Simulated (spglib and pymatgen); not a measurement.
# CoPW: a form to analyse

```cif
data_Co4P4W4
_chemical_formula_sum 'Co4 P4 W4'
_space_group_name_H-M_alt 'P 1'
_space_group_IT_number 1
_cell_length_a 5.75634
_cell_length_b 3.73101
_cell_length_c 6.68604
_cell_angle_alpha 90.000
_cell_angle_beta 90.000
_cell_angle_gamma 90.000
loop_
_space_group_symop_operation_xyz
  'x, y, z'
loop_
_atom_site_label
_atom_site_type_symbol
_atom_site_fract_x
_atom_site_fract_y
_atom_site_fract_z
_atom_site_occupancy
Co1 Co 0.86012 0.25000 0.06925 1
Co2 Co 0.13988 0.75000 0.93075 1
Co3 Co 0.63988 0.75000 0.56925 1
Co4 Co 0.36012 0.25000 0.43075 1
P1 P 0.23178 0.25000 0.12091 1
P2 P 0.76822 0.75000 0.87909 1
P3 P 0.26822 0.75000 0.62091 1
P4 P 0.73178 0.25000 0.37909 1
W1 W 0.96660 0.25000 0.66827 1
W2 W 0.03340 0.75000 0.33173 1
W3 W 0.53340 0.75000 0.16827 1
W4 W 0.46660 0.25000 0.83173 1
```

Question: Find the space group, the conventional cell and the occupied Wyckoff positions.

Answer: Orthorhombic, point group mmm, Pearson symbol oP12; the primitive cell holds 12 atoms. Sites, in one of the equivalent choices of origin:

Space group Pnma (No. 62); a = 5.756 Å, b = 3.731 Å, c = 6.686 Å, α = 90.00°, β = 90.00°, γ = 90.00°

| atom | site | symmetry | x | y | z |
|---|---|---|---|---|---|
| Co | 4c | .m. | 0.3601 | 0.2500 | 0.4307 |
| P | 4c | .m. | 0.2318 | 0.2500 | 0.1209 |
| W | 4c | .m. | 0.0334 | 0.7500 | 0.3317 |

Coordinates from mp-1102504 of the Materials Project (computed, not measured). By spglib and pymatgen, symprec 0.01 Å.
